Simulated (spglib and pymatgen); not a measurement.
Simulated powder pattern, Fe Kα, λ = 1.93735 Å (kinematic, ideal powder, no thermal factors, no anomalous dispersion; the 14 strongest lines at most, above 1 %, up to 2θ = 90°):

```tsv
2θ (°)	I/Imax (%)
23.10	39
35.59	44
39.05	79
42.86	99
43.52	100
47.22	31
57.43	43
60.50	22
64.92	19
73.37	21
73.84	20
75.35	20
78.43	45
83.90	16
```

To which candidate does the pattern belong?
A) LiMgVO4, Cmcm (No. 63), a = 5.7139 Å, b = 8.7143 Å, c = 6.3233 Å, α = β = γ = 90.00°
B) MgVCuO4, Cmcm (No. 63), a = 5.7961 Å, b = 8.7824 Å, c = 6.3399 Å, α = β = γ = 90.00°
C) LiVCuO4, Imma (No. 74), a = 5.7153 Å, b = 5.8164 Å, c = 9.0123 Å, α = β = γ = 90.00°
D) La2MgVO6, R-3, hexagonal axes (No. 148), a = b = 5.6232 Å, c = 13.3991 Å, α = β = 90.00°, γ = 120.00°

B, MgVCuO4, Cmcm (No. 63), a = 5.7961 Å, b = 8.7824 Å, c = 6.3399 Å, α = β = γ = 90.00°

Other candidates: LiVCuO4, DFT-relaxed, Materials Project mp-505131; LiMgVO4, DFT-relaxed, Materials Project mp-560157; La2MgVO6, DFT-relaxed, Materials Project mp-1411395.

Structure: Materials Project mp-1103557, relaxed with DFT. (spglib and pymatgen; tolerance 0.01 Å.)
